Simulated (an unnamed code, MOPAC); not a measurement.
Molecule: SiF (charge 0, doublet). SMILES: F[Si]

Atoms: Si1, F2. Bonds: Si1-F2.

Bond lengths (Å) and angles (degrees) optimised at AM1 with MOPAC; PM6 with MOPAC; PM7 with MOPAC; MNDO with MOPAC; HF/STO-3G with the unnamed code; HF/6-31G* with the unnamed code, each started from the B3LYP-D3(BJ)/def2-TZVP structure (unnamed code) of the last column. A row stands for all coordinates that are equal there. 6-31G* holds six Cartesian d functions.

```csv
coordinate,AM1,PM6,PM7,MNDO,HF/STO-3G,HF/6-31G*,B3LYP-D3(BJ)/def2-TZVP
Si1-F2,1.601,1.626,1.575,1.555,1.612,1.605,1.619
```

Mean signed difference of all 1 bond lengths from B3LYP-D3(BJ)/def2-TZVP: AM1 -0.017 Å, PM6 0.007 Å, PM7 -0.043 Å, MNDO -0.064 Å, HF/STO-3G -0.007 Å, HF/6-31G* -0.014 Å.
